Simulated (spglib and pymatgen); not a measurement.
Film: CdCu2, P6₃/mmc (No. 194), a = b = 5.0104 Å, c = 7.9156 Å, α = β = 90.00°, γ = 120.00°.

Substrate: Ge, Fd-3m, origin choice 1 (No. 227), a = b = c = 5.6749 Å, α = β = γ = 90.00°; face (001).

Problem. Find a small coincidence cell for low-index faces of CdCu2 on Ge (001), and its misfit.

Solution. One answer among several that fit: lattice matching after Zur and McGill, cells up to 250 Å², about 3 % in length and 1 % in angle, strain as put on the film; geometry alone, chemistry at the interface ignored.

```
film face  film meshes  substrate meshes  area (Å²)  side 1 (Å)  side 2 (Å)  angle (°)  strain 1 (%)  strain 2 (%)
---------  -----------  ----------------  ---------  ----------  ----------  ---------  ------------  ------------
(001)             none                 –          –           –           –          –             –             –
(100)                4                10      161.0        8.03       20.06       90.0          +1.4          +0.1
(110)             none                 –          –           –           –          –             –             –
(101)             none                 –          –           –           –          –             –             –
```

Ge: Structure: Materials Project mp-32, relaxed with DFT.

Coordinates from mp-16775 of the Materials Project (computed, not measured). Worked out with spglib and pymatgen to 0.01 Å.
